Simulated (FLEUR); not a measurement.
# DyCuGe: parallel and opposed starts

Aim: find out whether DyCuGe carries moments, and which collinear order costs least.

Main program and level: FLEUR MaX-R8.1; PBE with U = 6 eV on Dy f; all-electron FLAPW, Dirac cores, scalar-relativistic bands.

Report form: the programs' logs are mostly left out.

## (1) The structure

It takes space group P6_3mc (No. 186, hexagonal). Conventional cell: a = 4.232 Å, b = 4.232 Å, c = 7.203 Å, α = 90.00°, β = 90.00°, γ = 120.00°. Nearest to Dy lie 6 Cu at 2.89 to 3.20 Å and 6 Ge at 2.93 to 3.15 Å. Nearest to Cu lie 4 Ge at 2.48 to 3.16 Å and 6 Dy at 2.89 to 3.20 Å. Nearest to Ge lie 4 Cu at 2.48 to 3.16 Å and 6 Dy at 2.93 to 3.15 Å. Farther neighbours are not listed.

As a file:

```xyz
6
Lattice="4.2321 0.0000 0.0000 -2.1160 3.6651 0.0000 0.0000 0.0000 7.2032" Properties=species:S:1:pos:R:3 pbc="T T T"
Dy    0.0000    0.0000    1.8778
Dy    0.0000    0.0000    5.4794
Cu    0.0000    2.4434    0.3372
Cu    2.1160    1.2217    3.9389
Ge    2.1160    1.2217    7.0944
Ge    0.0000    2.4434    3.4928
```

The cell comes from a database of computed structures and need not be the stable phase.

## (2) Run 1 (ferro ++)

The parallel start is the test of whether parallel moments hold. A Hubbard U acts on the open shell, since semilocal functionals spread its electrons too much.

The file n_mmp_mat seeds the f occupations with whole cubic orbitals by Hund's first rule, so that the U acts from the first pass. inpgen writes inp.xml from crystal.txt; cutoffs, mixing, functional, smearing and local orbitals are then set in the file. The k list default-1 (kpts.xml, not shown) is a Γ-centred 10×10×6 mesh; where the ranks do not divide the number of points, some are split in two of half the weight.

Input file inp.xml:

```
<?xml version="1.0" encoding="UTF-8" standalone="no"?>
<fleurInput fleurInputVersion="0.39">
   <comment>
      DyCuGe
   </comment>
   <calculationSetup>
      <cutoffs Kmax="3.6" Gmax="10.8" GmaxXC="10.8" numbands="0"/>
      <scfLoop itmax="120" minDistance="0.0001" maxIterBroyd="15" imix="Anderson" alpha="0.05" precondParam="0.0" spinf="2.0" sdNocoIR="T"/>
      <coreElectrons ctail="T" frcor="F" kcrel="0" coretail_lmax="0"/>
      <xcFunctional name="pbe" relativisticCorrections="F"/>
      <magnetism jspins="2"/>
      <soc l_soc="F" theta="0.0" phi="0.0" spav="F"/>
      <expertModes spex="0" secvar="F"/>
      <geometryOptimization l_f="F" forcealpha="1.0" forcemix="BFGS" epsdisp="0.00001" epsforce="0.00001"/>
      <ldaU l_linMix="F" mixParam="0.05" spinf="1.0"/>
   </calculationSetup>
   <cell>
      <bzIntegration valenceElectrons="90.0" mode="hist" fermiSmearingEnergy="0.0055124">
         <kPointListSelection listName="default-1"/>
         <xi:include xmlns:xi="http://www.w3.org/2001/XInclude" href="kpts.xml"> </xi:include>
      </bzIntegration>
      <xi:include xmlns:xi="http://www.w3.org/2001/XInclude" href="sym.xml"> </xi:include>
      <bulkLattice scale="1.0">
         <bravaisMatrix>
            <row-1>    7.9974847314013351    -0.0000000000377945     0.0000000000000000</row-1>
            <row-2>   -3.9987423656817702     6.9260249437722736     0.0000000000000000</row-2>
            <row-3>    0.0000000000000000     0.0000000000000000    13.6121547025995202</row-3>
         </bravaisMatrix>
      </bulkLattice>
   </cell>
   <atomSpecies>
      <species name="Dysprosium5.001" element="Dy" atomicNumber="66">
         <mtSphere radius="2.8" gridPoints="925" logIncrement="0.014"/>
         <atomicCutoffs lmax="10" lnonsphr="8"/>
         <electronConfig flipSpins="F">
            <coreConfig>(1s1/2) (2s1/2) (2p1/2) (2p3/2) (3s1/2) (3p1/2) (3p3/2) (4s1/2) (3d3/2) (3d5/2) (4p1/2) (4p3/2) (4d3/2) (4d5/2)</coreConfig>
            <valenceConfig>(5s1/2) (5p1/2) (5p3/2) (6s1/2) (4f5/2) (4f7/2)</valenceConfig>
            <stateOccupation state="(4f5/2)" spinUp="3.0" spinDown="1.2857142857143"/>
            <stateOccupation state="(4f7/2)" spinUp="4.0" spinDown="1.7142857142857"/>
         </electronConfig>
         <energyParameters s="6" p="6" d="5" f="4"/>
         <ldaU l="3" U="6.0" J="0.0" l_amf="F"/>
         <lo type="SCLO" l="0" n="5" eDeriv="0"/>
         <lo type="SCLO" l="1" n="5" eDeriv="0"/>
      </species>
      <species name="Copper (Cu)" element="Cu" atomicNumber="29">
         <mtSphere radius="2.29" gridPoints="757" logIncrement="0.016"/>
         <atomicCutoffs lmax="8" lnonsphr="6"/>
         <electronConfig flipSpins="F">
            <coreConfig>(1s1/2) (2s1/2) (2p1/2) (2p3/2) (3s1/2) (3p1/2) (3p3/2)</coreConfig>
            <valenceConfig>(4s1/2) (3d3/2) (3d5/2)</valenceConfig>
            <stateOccupation state="(4s1/2)" spinUp="0.500000" spinDown="0.500000"/>
         </electronConfig>
         <energyParameters s="4" p="4" d="3" f="4"/>
      </species>
      <species name="Germanium (Ge)" element="Ge" atomicNumber="32">
         <mtSphere radius="2.29" gridPoints="757" logIncrement="0.016"/>
         <atomicCutoffs lmax="8" lnonsphr="6"/>
         <electronConfig flipSpins="F">
            <coreConfig>(1s1/2) (2s1/2) (2p1/2) (2p3/2) (3s1/2) (3p1/2) (3p3/2)</coreConfig>
            <valenceConfig>(4s1/2) (3d3/2) (3d5/2) (4p1/2) (4p3/2)</valenceConfig>
            <stateOccupation state="(4p1/2)" spinUp="0.333333" spinDown="0.333333"/>
            <stateOccupation state="(4p3/2)" spinUp="0.666667" spinDown="0.666667"/>
         </electronConfig>
         <energyParameters s="4" p="4" d="3" f="4"/>
      </species>
   </atomSpecies>
   <atomGroups>
      <atomGroup species="Dysprosium5.001">
         <relPos label="                   1">.0000000000 .0000000000 .2606871800</relPos>
         <relPos label="                   2">.0000000000 .0000000000 -.2393128200</relPos>
         <force calculate="T" relaxXYZ="TTT"/>
      </atomGroup>
      <atomGroup species="Copper (Cu)">
         <relPos label="                   3">1.000/3.000 -1.000/3.000 .0468191200</relPos>
         <relPos label="                   4">-1.000/3.000 1.000/3.000 -.4531808800</relPos>
         <force calculate="T" relaxXYZ="TTT"/>
      </atomGroup>
      <atomGroup species="Germanium (Ge)">
         <relPos label="                   5">-1.000/3.000 1.000/3.000 -.0151063000</relPos>
         <relPos label="                   6">1.000/3.000 -1.000/3.000 .4848937000</relPos>
         <force calculate="T" relaxXYZ="TTT"/>
      </atomGroup>
   </atomGroups>
   <output dos="F" band="F" slice="F">
      <bandDOS minEnergy="-.5*Htr" maxEnergy="0.5*Htr" sigma="0.015" storeEVData="T"/>
      <plotting iplot="0" polar="F">
         <plot TwoD="T" vec1="  1.0  0.0  0.0" vec2="  0.0  1.0  0.0" vec3="  0.0  0.0  1.0" zero="  0.0  0.0  0.0" file="plot"/>
      </plotting>
      <moessbauerParams electricFieldGradient="F" isomerShift="F" coreHyperfine="F" valenceHyperfine="F"/>
   </output>
</fleurInput>
```

Input file crystal.txt:

```
DyCuGe
&input film=F cartesian=F /
4.23208666446  -0.00000000002  0.00000000000
-2.11604333222  3.66509456244  0.00000000000
0.00000000000  0.00000000000  7.20324206000
1.8897261246
1.0 1.0 1.0

6
66 0.00000000000  0.00000000000  0.26068718000 : 5.001
66 0.00000000000  0.00000000000  0.76068718000 : 5.001
29 0.33333333333  0.66666666667  0.04681912000
29 0.66666666667  0.33333333333  0.54681912000
32 0.66666666667  0.33333333333  0.98489370000
32 0.33333333333  0.66666666667  0.48489370000

&kpt div1=10 div2=10 div3=6 gamma=T /
```

Run with:

```bash
$ OMP_NUM_THREADS=1 inpgen -f crystal.txt > inpgen.log  # inp.xml is then edited as shown
$ OMP_NUM_THREADS=1 mpirun -n 4 fleur_MPI > fleur.log
```

The job ended after 10 min (4 MPI ranks of Arm Neoverse V1, shared host; peak memory 0.44 GiB).

Spin moment in the muffin-tin sphere by atom:

| atom | spin moment in the muffin-tin sphere (μB) |
| --- | --- |
| Dy1 | 5.08 |
| Dy2 | 5.08 |
| Cu3 | -0.01 |
| Cu4 | -0.01 |
| Ge5 | -0.03 |
| Ge6 | -0.03 |

This step gave:

- free energy: -866549.8688 eV
- program's band gap on this mesh (in a metal only a level spacing): 0.006399 eV
- magnetization: 10.16 μB
- final state: ferromagnetic

After 53 cycles the largest moment stands at 5.08 μB.

## (3) Start 2: antiferro +-

An opposed order shows whether neighbours prefer unlike signs.

inp.xml: that of step 2 with these lines changed.

```diff
@@ -45,2 +45,16 @@
       </species>
+      <species name="Dysprosium-5.001" element="Dy" atomicNumber="66">
+         <mtSphere radius="2.8" gridPoints="925" logIncrement="0.014"/>
+         <atomicCutoffs lmax="10" lnonsphr="8"/>
+         <electronConfig flipSpins="F">
+            <coreConfig>(1s1/2) (2s1/2) (2p1/2) (2p3/2) (3s1/2) (3p1/2) (3p3/2) (4s1/2) (3d3/2) (3d5/2) (4p1/2) (4p3/2) (4d3/2) (4d5/2)</coreConfig>
+            <valenceConfig>(5s1/2) (5p1/2) (5p3/2) (6s1/2) (4f5/2) (4f7/2)</valenceConfig>
+            <stateOccupation state="(4f5/2)" spinUp="1.2857142857143" spinDown="3.0"/>
+            <stateOccupation state="(4f7/2)" spinUp="1.7142857142857" spinDown="4.0"/>
+         </electronConfig>
+         <energyParameters s="6" p="6" d="5" f="4"/>
+         <ldaU l="3" U="6.0" J="0.0" l_amf="F"/>
+         <lo type="SCLO" l="0" n="5" eDeriv="0"/>
+         <lo type="SCLO" l="1" n="5" eDeriv="0"/>
+      </species>
       <species name="Copper (Cu)" element="Cu" atomicNumber="29">
@@ -70,2 +84,5 @@
          <relPos label="                   1">.0000000000 .0000000000 .2606871800</relPos>
+         <force calculate="T" relaxXYZ="TTT"/>
+      </atomGroup>
+      <atomGroup species="Dysprosium-5.001">
          <relPos label="                   2">.0000000000 .0000000000 -.2393128200</relPos>
@@ -75,2 +92,5 @@
          <relPos label="                   3">1.000/3.000 -1.000/3.000 .0468191200</relPos>
+         <force calculate="T" relaxXYZ="TTT"/>
+      </atomGroup>
+      <atomGroup species="Copper (Cu)">
          <relPos label="                   4">-1.000/3.000 1.000/3.000 -.4531808800</relPos>
@@ -80,2 +100,5 @@
          <relPos label="                   5">-1.000/3.000 1.000/3.000 -.0151063000</relPos>
+         <force calculate="T" relaxXYZ="TTT"/>
+      </atomGroup>
+      <atomGroup species="Germanium (Ge)">
          <relPos label="                   6">1.000/3.000 -1.000/3.000 .4848937000</relPos>
```

crystal.txt: that of step 2 with these lines changed.

```diff
@@ -10,3 +10,3 @@
 66 0.00000000000  0.00000000000  0.26068718000 : 5.001
-66 0.00000000000  0.00000000000  0.76068718000 : 5.001
+66 0.00000000000  0.00000000000  0.76068718000 : -5.001
 29 0.33333333333  0.66666666667  0.04681912000
```

Run time: 15 min. Hardware: 4 MPI ranks; peak memory 0.6 GiB.

Spin moment in the muffin-tin sphere by atom:

| atom | spin moment in the muffin-tin sphere (μB) |
| --- | --- |
| Dy1 | 5.07 |
| Dy2 | -5.07 |
| Cu3 | 0.00 |
| Cu4 | 0.00 |
| Ge5 | 0.00 |
| Ge6 | 0.00 |

This step gave:

```
free energy                                                       : -866549.8614 eV
program's band gap on this mesh (in a metal only a level spacing) : 2.04e-6 eV
magnetization                                                     : 0 μB
final state                                                       : antiferromagnetic
```

It lies 3.73 meV a seeded atom over the first start, and its largest moment is 5.07 μB against 5.08 μB.

## (4) The states side by side

Free energies are divided by the number of seeded atoms.

Orders:

| start | final state | typed order kept | energy over the lowest (meV a seeded atom) | largest sphere moment (μB) | net moment (μB a primitive cell) | mesh matched | CPU time (s) |
| --- | --- | --- | --- | --- | --- | --- | --- |
| ferro ++ | ferromagnetic | yes | 0 | 5.075 | 10.16 | yes | 2460 |
| antiferro +- | antiferromagnetic | yes | 3.733 | 5.071 | 0 | yes | 3488 |

## (5) Spin–orbit coupling, moments along [001]

Spin–orbit coupling ties the spins to the lattice and lets orbital moments form.

A new self-consistent run of the start ferro ++, with the moments along z. Here n_mmp_mat seeds f states of whole m by Hund's three rules.

inp.xml: that of step 2 with these lines changed.

```diff
@@ -6,3 +6,3 @@
    <calculationSetup>
-      <cutoffs Kmax="3.6" Gmax="10.8" GmaxXC="10.8" numbands="0"/>
+      <cutoffs Kmax="3.6" Gmax="10.8" GmaxXC="10.8" numbands="210"/>
       <scfLoop itmax="120" minDistance="0.0001" maxIterBroyd="15" imix="Anderson" alpha="0.05" precondParam="0.0" spinf="2.0" sdNocoIR="T"/>
@@ -11,3 +11,3 @@
       <magnetism jspins="2"/>
-      <soc l_soc="F" theta="0.0" phi="0.0" spav="F"/>
+      <soc l_soc="T" theta="0.0" phi="0.0" spav="F"/>
       <expertModes spex="0" secvar="F"/>
```

crystal.txt: that of step 2 with these lines changed.

```diff
@@ -16,2 +16,3 @@
 
+&soc 0.0000000 0.0000000 /
 &kpt div1=10 div2=10 div3=6 gamma=T /
```

Elapsed: 69 min, on 4 MPI ranks; peak memory 1.4 GiB.

Spin moment in the muffin-tin sphere by atom:

| atom | spin moment in the muffin-tin sphere (μB) |
| --- | --- |
| Dy1 | 5.03 |
| Dy2 | 5.03 |
| Cu3 | -0.01 |
| Cu4 | -0.01 |
| Ge5 | -0.03 |
| Ge6 | -0.03 |

Read from the output:

```
free energy                                                       : -866550.7222 eV
program's band gap on this mesh (in a metal only a level spacing) : 0.05968 eV
magnetization                                                     : 10.05 μB
final state                                                       : ferromagnetic
orbital moment along the spin                                     : 4.935 μB
```

Orbital moment in the sphere, along the spin axis by atom:

| atom | orbital moment in the sphere, along the spin axis (μB) |
| --- | --- |
| Dy1 | 4.93 |
| Dy2 | 4.93 |
| Cu3 | 0.00 |
| Cu4 | 0.00 |
| Ge5 | 0.00 |
| Ge6 | 0.00 |

## (6) Summary of results

- lowest state found: ferromagnetic (typed ferro ++)
- largest site spin moment: 5.08 μB
- next finished state: antiferromagnetic, 3.73 meV a seeded atom higher
- orbital moment on the atom of largest spin, along its spin (spin–orbit run): 4.93 μB
- spin plus orbital moment: Dy 9.96 μB

**Reading.** The lowest state found is ferromagnetic, reached from the start ferro ++, with moments up to 5.08 μB. The next finished state costs 3.7 meV a seeded atom. The orbital moment is parallel to the spin, as Hund's third rule has it for a shell over half filled. The f shell was seeded by Hund's rules, so the run need not end in the lowest state; crystal-field states that mix several m can carry less. This is the lowest of 2 finished starts, no proof of the ground state. Open f shells have many stationary orbital fillings, so the state need not be the lowest, and spin-only moments miss the orbital part.

[Logs and program files are shortened in this print: banners, set-up blocks, solver, clock and traceback lines can be left out without a mark of their own.]

[Logs are printed without paths, hosts, clocks, repeated set-up lines and the standing remarks that a program may print on its own settings, such as how far it seeks lower states.]

[Hosts, paths, dates, database ids (printed as entryN), source tags and the programs' standing remarks are cut or masked in the printed files.]

[Where a cell is said to come from a database of computed structures, the database is the Materials Project.]
